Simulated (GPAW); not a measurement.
GPAW 25.7.0, DFT, PBE, plane waves, PAW datasets of gpaw-data 1.0.1: a series of growing systems, each on 16 ranks. The k mesh and basis are held over the series and aren't claimed converged, least of all for the small cells.

| Item | Value |
|---|---|
| task | scf |
| mode.name | pw |
| mode.ecut | 350 eV |
| xc | PBE |
| k mesh | 1×1×1 |
| kpts.gamma | true |
| occupations.name | fermi-dirac |
| occupations.width | 0.001 eV |
| convergence.density (electrons an electron) | 1e-05 |
| maxiter | 150 |
| parallel.kpt | 1 |
| parallel.band | 1 |
| parallel.domain | 16 |
| parallel.sl_auto | false (default) |
| parallel.augment_grids | false (default) |
| eigensolver.name | dav (default) |
| eigensolver.niter | 2 (default) |
| mixer.backend | pulay (default) |
| mixer.method | separate (default) |
| mixer.beta | 0.05 (default) |
| mixer.nmaxold | 5 (default) |
| mixer.weight | 50 (default) |
| convergence.eigenstates (eV² an electron) | 4e-08 (default) |
| convergence.energy (eV an electron) | 0.0005 (default) |

Machine: one whole node, AMD EPYC (Zen 5), 96 cores on 1 socket, no SMT, 12 L3 cache groups.

Times are wall-clock medians of two to five runs, from launch to exit, with nothing else on the machine. Unless noted, each process is bound to its own block of adjacent cores. The build: conda-forge: Open MPI, OpenMP, OpenBLAS, FFTW, ScaLAPACK, ELPA; another build can shift the numbers. Scratch files lie in a memory file system.

Measured:

```json
[
 {"system": "diamond-structure Si, atoms displaced (Si8), 8 atoms", "bands": "24", "electrons": "32", "plane waves": "2373", "SCF iterations": "29", "wall time": "2.39 s", "peak memory": "1.3 GiB"},
 {"system": "diamond-structure Si, atoms displaced (Si16), 16 atoms", "bands": "43", "electrons": "64", "plane waves": "4765", "SCF iterations": "29", "wall time": "2.94 s", "peak memory": "1.6 GiB"},
 {"system": "diamond-structure Si, atoms displaced (Si32), 32 atoms", "bands": "81", "electrons": "128", "plane waves": "9565", "SCF iterations": "26", "wall time": "4.36 s", "peak memory": "2.0 GiB"}
]
```

Still to run:

```csv
system,bands,electrons,plane waves
"diamond-structure Si, atoms displaced (Si64), 64 atoms",158,256,19093
"diamond-structure Si, atoms displaced (Si96), 96 atoms",235,384,28605
```

Task: Estimate time and memory of the remaining systems.

Result: The two largest measured give a power of ln(4.36/2.94) / ln(32/16) = 0.57 in the count of atoms; the table sets what it predicts beside the runs.

```csv
system,time by that power,SCF iterations,wall time,peak memory
"diamond-structure Si, atoms displaced (Si64), 64 atoms",6.5 s,29,11.8 s,4.1 GiB
"diamond-structure Si, atoms displaced (Si96), 96 atoms",8.2 s,28,23.4 s,5.7 GiB
```

From the smallest system to the largest the time grows as the power 0.9 of the count of atoms; from step to step the powers are 0.3, 0.6, 1.4, 1.7. In the smallest, launch, exit and the like take 1.1 s of the 2.4 s.
